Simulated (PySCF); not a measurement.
Gas-phase reaction: 2 GaH + 4 F2 → Ga2F6 + 2 HF

Method: PySCF energies plus ideal-gas RRHO corrections (1 bar). † marks an energy on the PBE0/def2-TZVP geometry and frequencies; other levels use their own. MP2 freezes the core. 6-31G* has spherical d functions here. All species are closed-shell singlets. B3LYP is the form with VWN-RPA correlation. Ga: all electrons, no relativistic terms. GaH, Ga2F6: computed as isolated molecules; such fragments, hydroxides, amides, oligomers or adducts are transient or little studied in the gas. MP2 isn't extrapolated to the basis-set limit; its ΔH°(298 K) is -3094.3 kJ in def2-SVP and -3120.4 kJ in def2-TZVPP. The harmonic model lacks anharmonicity and excited electronic states, which grow with temperature; levels with a mode under 35 cm⁻¹ are left out. Soft modes under 120 cm⁻¹ make the harmonic entropy rough for Ga2F6.

| level | ΔE electronic, kJ | ΔH°(298 K), kJ | ΔS°(298 K), J/K | ΔG°(2500 K), kJ |
|---|---|---|---|---|
| B3LYP/6-31G* | -2714 | -2677 | -435 | -1677 |
| BLYP/def2-TZVP† | -2685 | -2647 | -432 | -1656 |
| HF/6-31G* | -3008 | -2970 | -441 | -1957 |
| HF/def2-TZVP† | -3103 | -3066 | -432 | -2075 |
| MP2/def2-SVP† | -3132 | -3094 | -432 | -2103 |
| MP2/def2-TZVPP† | -3158 | -3120 | -432 | -2129 |
| PBE/def2-SVP | -2745 | -2707 | -429 | -1718 |
| PBE0/def2-QZVP† | -2925 | -2888 | -432 | -1897 |
| r2SCAN/def2-TZVP† | -2945 | -2907 | -432 | -1916 |
| LDA/def2-TZVP† | -2934 | -2897 | -432 | -1906 |
ΔH° is lowest at MP2/def2-TZVPP† and highest at BLYP/def2-TZVP†. No reference value is set beside these.
